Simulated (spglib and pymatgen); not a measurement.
Space group Pnma (No. 62); a = 12.7498 Å, b = 9.7810 Å, c = 8.4350 Å, α = β = γ = 90.00°

```tsv
atom	site	symmetry	x	y	z
Yb	8d	1	0.0745	0.0437	0.1959
Yb	4c	.m.	0.2301	0.2500	0.8181
Yb	4c	.m.	0.0048	0.2500	0.5353
Yb	4c	.m.	0.2895	0.2500	0.3481
Bi	8d	1	0.3287	0.0127	0.0659
Bi	4c	.m.	0.0168	0.7500	0.0789
```

Primitive lattice vectors (Å):
```
12.7498   0.0000   0.0000
 0.0000   9.7810   0.0000
 0.0000   0.0000   8.4350
```

Q: Give the reciprocal lattice vectors (with 2π) and the volume of the Brillouin zone.

A: rows in 1/Å:
```
0.4928  0.0000  0.0000
0.0000  0.6424  0.0000
0.0000  0.0000  0.7449
```

Zone volume 0.2358 Å⁻³.

Q: How many irreducible k-points remain of a Γ-centred 4×6×6 mesh, with time reversal?

A: 48 of 144.

Structure: Materials Project mp-567280, relaxed with DFT. Worked out with spglib and pymatgen to 0.01 Å.
